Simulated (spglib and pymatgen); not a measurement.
```cif
data_P4Yb4
_chemical_formula_sum 'Yb4 P4'
_space_group_name_H-M_alt 'Fm-3m'
_space_group_IT_number 225
_space_group_name_Hall '-F 4 2 3'
_cell_length_a 5.80023
_cell_length_b 5.80023
_cell_length_c 5.80023
_cell_angle_alpha 90.000
_cell_angle_beta 90.000
_cell_angle_gamma 90.000
loop_
_atom_site_label
_atom_site_type_symbol
_atom_site_symmetry_multiplicity
_atom_site_Wyckoff_symbol
_atom_site_fract_x
_atom_site_fract_y
_atom_site_fract_z
_atom_site_occupancy
Yb1 Yb 4 b 0.50000 0.50000 0.50000 1
P1 P 4 a 0.00000 0.00000 0.00000 1
```

Q: How many optical modes are there at Γ, of which symmetry, and which show in IR and Raman spectra?

A: Point group m-3m, 2 atoms in the primitive cell, 6 modes. Γ = 2T1u. Acoustic: T1u. IR active: T1u. Raman active: none. Silent: none. (Labels as in phonopy's character tables, standard setting.)

Structure: Materials Project mp-2390, relaxed with DFT. (spglib and pymatgen; tolerance 0.01 Å.)
